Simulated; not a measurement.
Calculation: PBE0-D3(BJ)/def2-TZVP. No frequencies were computed at this level.

Input for the program:
```yaml
crystal:
  periodic: [false, false, false]
  atoms:
    - { symbol: O, position_ang: [1.947026, -0.038304, 0.198893] }
    - { symbol: C, position_ang: [0.808598, 0.12897, 0.051459] }
    - { symbol: C, position_ang: [-0.546573, 0.052867, -0.064464] }
    - { symbol: O, position_ang: [-1.418516, 0.876713, -0.325651] }
    - { symbol: H, position_ang: [-0.790535, -1.020246, 0.139764] }
basis:
  gaussian: { orbitals: def2-tzvp }
hamiltonian:
  xc: pbe0
  dispersion: d3bj
relax:
  max_steps: 150
magnetization:
  spin_polarized: true
  initial_magnetization: 1
```

Output:

```
Functional definition: PBE0
706 factors; their error is unknown
mean field evaluation 1: about -6173.1219 eV, gradient 3.5e1 eV
mean field evaluation 2: about -6162.1963 eV, gradient 6.4e1 eV
mean field evaluation 4: about -6177.4743 eV, gradient 3.9e0 eV
mean field evaluation 8: about -6177.5342 eV, gradient 1.1e-1 eV
mean field evaluation 16: about -6177.5508 eV, gradient 8.8e-4 eV
mean field -6177.55081413 eV, -227.0208051248 hartree, gradient 7.1e-5 eV, S^2 0.761059; 0 other end points of the search recorded, 0 dependent functions left out
reference -6177.55083521 eV, -227.0208058995 hartree; 15, 14 occupied and 115, 116 virtual orbitals, 706 factors
relax step   1: F+E_penalty+E_count = -6177.60695250 eV  Δ(F+E_penalty+E_count) = +0.000e0 eV  max|allowed force component| = 1.697e0 eV/Å  Δτ_max = 0.0000 Å  (35 SCF iters, accepted)
these checks for a lower state are left out or cut short: starts, cluster_reference, orbital_swaps, neighbouring_geometries, increment
706 factors; their error is unknown
mean field -6177.58258119 eV, -227.0219725428 hartree, gradient 2.4e-5 eV, S^2 0.761037; 0 other end points of the search recorded, 0 dependent functions left out
reference -6177.58260219 eV, -227.0219733147 hartree; 15, 14 occupied and 115, 116 virtual orbitals, 706 factors
relax step   2: F+E_penalty+E_count = -6177.63869097 eV  Δ(F+E_penalty+E_count) = -3.174e-2 eV  max|allowed force component| = 6.829e-1 eV/Å  Δτ_max = 0.0161 Å  (39 SCF iters, accepted)
these checks for a lower state are left out or cut short: starts, cluster_reference, orbital_swaps, neighbouring_geometries, increment
706 factors; their error is unknown
mean field evaluation 32: about -6177.4898 eV, gradient 2.4e-1 eV
mean field -6177.48991026 eV, -227.0185669490 hartree, gradient 1.4e-5 eV, S^2 0.761542; 0 other end points of the search recorded, 0 dependent functions left out
reference -6177.48993094 eV, -227.0185677091 hartree; 15, 14 occupied and 115, 116 virtual orbitals, 706 factors
relax step   3: F+E_penalty+E_count = -6177.54596126 eV  Δ(F+E_penalty+E_count) = +9.273e-2 eV  max|allowed force component| = 1.670e0 eV/Å  Δτ_max = 0.1347 Å  (46 SCF iters, rejected (line search))
these checks for a lower state are left out or cut short: starts, cluster_reference, orbital_swaps, neighbouring_geometries, increment
706 factors; their error is unknown
mean field -6177.63084130 eV, -227.0237460690 hartree, gradient 1.1e-5 eV, S^2 0.761105; 0 other end points of the search recorded, 0 dependent functions left out
reference -6177.63086205 eV, -227.0237468316 hartree; 15, 14 occupied and 115, 116 virtual orbitals, 706 factors
relax step   4: F+E_penalty+E_count = -6177.68702149 eV  Δ(F+E_penalty+E_count) = -4.833e-2 eV  max|allowed force component| = 1.872e-1 eV/Å  Δτ_max = 0.0674 Å  (45 SCF iters, accepted)
these checks for a lower state are left out or cut short: starts, cluster_reference, orbital_swaps, neighbouring_geometries, increment
706 factors; their error is unknown
mean field -6177.65087381 eV, -227.0244822503 hartree, gradient 1.4e-5 eV, S^2 0.761240; 0 other end points of the search recorded, 0 dependent functions left out
reference -6177.65089452 eV, -227.0244830113 hartree; 15, 14 occupied and 115, 116 virtual orbitals, 706 factors
relax step   5: F+E_penalty+E_count = -6177.70707974 eV  Δ(F+E_penalty+E_count) = -2.006e-2 eV  max|allowed force component| = 6.525e-1 eV/Å  Δτ_max = 0.0833 Å  (43 SCF iters, accepted)
these checks for a lower state are left out or cut short: starts, cluster_reference, orbital_swaps, neighbouring_geometries, increment
706 factors; their error is unknown
mean field -6177.65929627 eV, -227.0247917701 hartree, gradient 1.5e-5 eV, S^2 0.760907; 0 other end points of the search recorded, 0 dependent functions left out
reference -6177.65931705 eV, -227.0247925336 hartree; 15, 14 occupied and 115, 116 virtual orbitals, 706 factors
relax step   6: F+E_penalty+E_count = -6177.71558338 eV  Δ(F+E_penalty+E_count) = -8.504e-3 eV  max|allowed force component| = 3.350e-1 eV/Å  Δτ_max = 0.0255 Å  (39 SCF iters, accepted)
these checks for a lower state are left out or cut short: starts, cluster_reference, orbital_swaps, neighbouring_geometries, increment
706 factors; their error is unknown
mean field evaluation 64: about -6177.6612 eV, gradient 2.9e-3 eV
mean field -6177.66122049 eV, -227.0248624840 hartree, gradient 1.8e-5 eV, S^2 0.760783; 0 other end points of the search recorded, 0 dependent functions left out
reference -6177.66124129 eV, -227.0248632483 hartree; 15, 14 occupied and 115, 116 virtual orbitals, 706 factors
relax step   7: F+E_penalty+E_count = -6177.71752410 eV  Δ(F+E_penalty+E_count) = -1.941e-3 eV  max|allowed force component| = 1.508e-1 eV/Å  Δτ_max = 0.0193 Å  (40 SCF iters, accepted)
these checks for a lower state are left out or cut short: starts, cluster_reference, orbital_swaps, neighbouring_geometries, increment
706 factors; their error is unknown
mean field -6177.66128954 eV, -227.0248650215 hartree, gradient 1.7e-5 eV, S^2 0.760575; 0 other end points of the search recorded, 0 dependent functions left out
reference -6177.66131032 eV, -227.0248657851 hartree; 15, 14 occupied and 115, 116 virtual orbitals, 706 factors
relax step   8: F+E_penalty+E_count = -6177.71765722 eV  Δ(F+E_penalty+E_count) = -1.331e-4 eV  max|allowed force component| = 8.579e-2 eV/Å  Δτ_max = 0.0200 Å  (40 SCF iters, accepted)
these checks for a lower state are left out or cut short: starts, cluster_reference, orbital_swaps, neighbouring_geometries, increment
706 factors; their error is unknown
mean field -6177.65869070 eV, -227.0247695156 hartree, gradient 2.1e-5 eV, S^2 0.760752; 0 other end points of the search recorded, 0 dependent functions left out
reference -6177.65871151 eV, -227.0247702807 hartree; 15, 14 occupied and 115, 116 virtual orbitals, 706 factors
relax step   9: F+E_penalty+E_count = -6177.71497798 eV  Δ(F+E_penalty+E_count) = +2.679e-3 eV  max|allowed force component| = 2.108e-1 eV/Å  Δτ_max = 0.0196 Å  (40 SCF iters, rejected (line search))
these checks for a lower state are left out or cut short: starts, cluster_reference, orbital_swaps, neighbouring_geometries, increment
706 factors; their error is unknown
mean field -6177.66200186 eV, -227.0248911986 hartree, gradient 1.3e-5 eV, S^2 0.760667; 0 other end points of the search recorded, 0 dependent functions left out
reference -6177.66202266 eV, -227.0248919629 hartree; 15, 14 occupied and 115, 116 virtual orbitals, 706 factors
relax step  10: F+E_penalty+E_count = -6177.71833064 eV  Δ(F+E_penalty+E_count) = -6.734e-4 eV  max|allowed force component| = 2.151e-2 eV/Å  Δτ_max = 0.0098 Å  (39 SCF iters, accepted)
these checks for a lower state are left out or cut short: starts, cluster_reference, orbital_swaps, neighbouring_geometries, increment
706 factors; their error is unknown
mean field -6177.66209508 eV, -227.0248946243 hartree, gradient 1.2e-5 eV, S^2 0.760684; 0 other end points of the search recorded, 0 dependent functions left out
reference -6177.66211588 eV, -227.0248953889 hartree; 15, 14 occupied and 115, 116 virtual orbitals, 706 factors
relax step  11: F+E_penalty+E_count = -6177.71840750 eV  Δ(F+E_penalty+E_count) = -7.687e-5 eV  max|allowed force component| = 1.583e-2 eV/Å  Δτ_max = 0.0042 Å  (39 SCF iters, accepted)
these checks for a lower state are left out or cut short: starts, cluster_reference, orbital_swaps, neighbouring_geometries, increment
706 factors; their error is unknown
mean field evaluation 96: about -6177.6445 eV, gradient 1.7e-4 eV
mean field -6177.66209550 eV, -227.0248946399 hartree, gradient 1.2e-5 eV, S^2 0.760699; 0 other end points of the search recorded, 0 dependent functions left out
reference -6177.66211630 eV, -227.0248954043 hartree; 15, 14 occupied and 115, 116 virtual orbitals, 706 factors
relax step  12: F+E_penalty+E_count = -6177.71840735 eV  Δ(F+E_penalty+E_count) = +1.486e-7 eV  max|allowed force component| = 2.541e-2 eV/Å  Δτ_max = 0.0007 Å  (42 SCF iters, rejected (line search))
these checks for a lower state are left out or cut short: starts, cluster_reference, orbital_swaps, neighbouring_geometries, increment
706 factors; their error is unknown
mean field -6177.66210035 eV, -227.0248948181 hartree, gradient 1.2e-5 eV, S^2 0.760688; 0 other end points of the search recorded, 0 dependent functions left out
reference -6177.66212115 eV, -227.0248955826 hartree; 15, 14 occupied and 115, 116 virtual orbitals, 706 factors
relax step  13: F+E_penalty+E_count = -6177.71841320 eV  Δ(F+E_penalty+E_count) = -5.697e-6 eV  max|allowed force component| = 3.665e-3 eV/Å  Δτ_max = 0.0004 Å  (41 SCF iters, accepted)
706 factors; their error is unknown
mean field evaluation 128: about -6177.6621 eV, gradient 7.2e-3 eV
mean field -6177.66210035 eV, -227.0248948181 hartree, gradient 1.2e-5 eV, S^2 0.760688; 1 other end points of the search recorded, 0 dependent functions left out
reference -6177.66212115 eV, -227.0248955826 hartree; 15, 14 occupied and 115, 116 virtual orbitals, 706 factors
Total energy: -6177.71843400 eV, -227.0269650417 hartree
Atom 0 at     1.953530     0.164422     0.157299 Å, force    -0.000579    -0.002264     0.000796 eV/Å
Atom 1 at     0.814789     0.035909     0.072820 Å, force     0.000541     0.003665    -0.001351 eV/Å
Atom 2 at    -0.563283    -0.067100    -0.041192 Å, force     0.000205     0.000547     0.000015 eV/Å
Atom 3 at    -1.238756     0.940646    -0.322987 Å, force     0.000080    -0.000414     0.000157 eV/Å
Atom 4 at    -0.966280    -1.073876     0.134060 Å, force    -0.000247    -0.001534     0.000384 eV/Å
Dipole moment:     0.239167    -0.452247     0.120197 e Å
```

Cost: very roughly 40 core-seconds.
